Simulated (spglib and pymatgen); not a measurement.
# Hf$_{6}$Al$_{2}$Fe: one structure

A powder of Hf₆Al₂Fe is hexagonal.

Simulated powder pattern, Cu Kα, λ = 1.54184 Å (kinematic, ideal powder, no thermal factors, no anomalous dispersion; the 18 strongest lines at most, above 1 %, up to 2θ = 90°):

```
2θ (°)  I/Imax (%)
------  ----------
13.06           11
22.72           25
30.37         10.0
35.02           68
35.80          100
38.26           41
39.89           25
44.96           14
48.41          9.6
56.31           11
56.46           22
59.43          7.0
61.65           13
66.59           25
68.06           21
69.30          7.2
71.22          9.3
73.98          6.7
```

Problem. Assign Miller indices and find the cell.

Solution. Centring P, a = 7.829 Å, b = 7.829 Å, c = 3.267 Å, α = 90.00°, β = 90.00°, γ = 120.00°. Lines: 13.06° (1 0 -1 0), 22.72° (1 1 -2 0), 30.37° (1 0 -1 1), 35.02° (2 1 -3 0), 35.80° (1 1 -2 1), 38.26° (2 0 -2 1), 39.89° (3 0 -3 0), 44.96° (2 1 -3 1), 48.41° (3 1 -4 0), 56.31° (0002), 56.46° (3 1 -4 1), 59.43° (3 2 -5 0), 61.65° (4 0 -4 1), 66.59° (3 2 -5 1), 68.06° (2 1 -3 2), 69.30° (5 0 -5 0), 71.22° (3 0 -3 2), 73.98° (4 2 -6 0). The structure behind the pattern has space group P-62m (No. 189); the lines alone need not fix it.

Structure: Materials Project mp-1224393, relaxed with DFT. Worked out with spglib and pymatgen to 0.01 Å.
